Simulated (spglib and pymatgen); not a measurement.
An unreduced description of a crystal follows.

```yaml
crystal:
  lattice:
    - [-2.89420, 5.01290, 0.00000]
    - [5.78840, 0.00000, 0.00000]
    - [0.00000, 0.00000, -7.87730]
  atoms:
    - { symbol: Fe, position: [0.14763, 0.26247, 0.24627] }
    - { symbol: Mo, position: [0.48096, 0.92913, 0.46712] }
    - { symbol: Mo, position: [0.81429, 0.59580, 0.02542] }
    - { symbol: O, position: [0.98619, 0.93959, 0.09491] }
    - { symbol: O, position: [0.48096, 0.92913, 0.68949] }
    - { symbol: O, position: [0.81429, 0.59580, 0.80305] }
    - { symbol: O, position: [0.30907, 0.58535, 0.39763] }
    - { symbol: O, position: [0.30907, 0.10103, 0.39763] }
    - { symbol: O, position: [0.82475, 0.10103, 0.39763] }
    - { symbol: O, position: [0.98619, 0.42391, 0.09491] }
    - { symbol: O, position: [0.47051, 0.42391, 0.09491] }
    - { symbol: Rb, position: [0.14763, 0.26247, 0.74627] }
```

### Question
Find the space group, the conventional cell and the occupied Wyckoff positions.

### Answer
Trigonal, point group -3m, Pearson symbol hP12; the primitive cell holds 12 atoms. Sites, in one of the equivalent choices of origin:

Space group P-3m1 (No. 164); a = b = 5.788 Å, c = 7.877 Å, α = β = 90.00°, γ = 120.00°

```tsv
atom	site	symmetry	x	y	z
Rb	1b	-3m.	0.0000	0.0000	0.5000
Fe	1a	-3m.	0.0000	0.0000	0.0000
Mo	2d	3m.	0.3333	0.6667	0.2209
O	6i	.m.	0.1614	0.3229	0.1514
O	2d	3m.	0.3333	0.6667	0.4432
```

Structure: Materials Project mp-18868, relaxed with DFT. By spglib and pymatgen, symprec 0.01 Å.
